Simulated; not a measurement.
A set of cells, compared by their band gap.

Cell A: SnSe (Pnma), 32 atoms in the cell, the relaxed perfect crystal repeated, atoms not moved again, k-point mesh 2×3×3 on the run's own vectors.

Cell B: a supercell of 32 sites of SnSe (Pnma) with one empty Sn site amid 3 Se; Sn off the lattice sites (3 Se at 2.59–3.11 Å and 3 Sn at 2.91–3.13 Å); the closest two of these centres are 4.0 Å apart; atoms over 4.5 Å from these centres sit 0.13 Å off their sites on average, so the host itself has distorted; spin state with r2SCAN: run without spin, k-point mesh 2×3×3.
```xyz
32
Lattice="11.6639 0.0000 0.0000 0.0000 8.2475 0.0000 0.0000 0.0000 9.3056" Properties=species:S:1:pos:R:3 pbc="T T T"
Sn     7.1642     3.0928     1.8378
Sn     4.0358     1.0137     2.7229
Sn    10.2663     1.0473     4.1286
Sn     1.2685     3.0928     0.4312
Se     1.4503     0.9079     2.1172
Se     9.8554     3.0928     2.2935
Se     4.0058     3.0928     0.0414
Se     7.5382     1.0952     4.7707
Sn     7.7802     3.0928     6.9418
Sn     4.1081     1.0233     7.5162
Sn    10.2732     0.9517     8.8330
Se     2.9821     3.0928     4.2451
Se     1.5427     1.0164     7.0814
Se    10.3611     3.0928     6.9734
Sn     5.2641     3.0928     5.4792
Se     7.5104     1.0436     9.3056
Sn     7.1821     7.2165     1.8668
Sn     4.0358     5.1719     2.7229
Sn    10.2663     5.1384     4.1286
Sn     1.2455     7.2165     0.1113
Se     1.4503     5.2777     2.1172
Se     9.8390     7.2165     2.3370
Se     4.0735     7.2165    -0.0103
Se     7.5382     5.0904     4.7707
Sn     7.1037     7.2165     6.4664
Sn     4.1081     5.1623     7.5162
Sn    10.2732     5.2339     8.8330
Sn     1.2929     7.2165     5.3049
Se     1.5427     5.1692     7.0814
Se     9.8038     7.2165     6.9711
Se     3.9500     7.2165     4.6472
Se     7.5104     5.1420     9.3056
```

Plane-wave PAW calculations with the program, its default PAW set, cutoff 500 eV. The structures are at rest with r2SCAN+D4, within the held lattices; other levels are single points on them. Neutral cells; Fermi-Dirac smearing of at most 0.05 eV in the solids, energies taken to zero width. The lattices are those relaxed with r2SCAN+D4, so at other levels the solids can be strained. Larger cells are relaxed on a coarser mesh till forces fall under 0.03 eV/Å, which some starts already meet. The structures are the rest points that the relaxations reached, not proven lowest. The runs are scalar-relativistic, without spin-orbit coupling. Values are for these cell sizes. A dispersion term ran beside these levels; it doesn't touch the electrons. Gaps are highest filled to lowest empty Kohn-Sham level on the run's k-point mesh, states of defects and surfaces included; edges off the mesh make the true gap smaller, and under 0.08 eV counts as none; a gap is called direct where the least direct separation is within 0.02 eV of it.

What does r2SCAN give for the band gap of each cell (eV)?


```tsv
system	r2SCAN
A	0.99
B	0.75
```

With r2SCAN the value of A exceeds that of B by 0.24 eV.
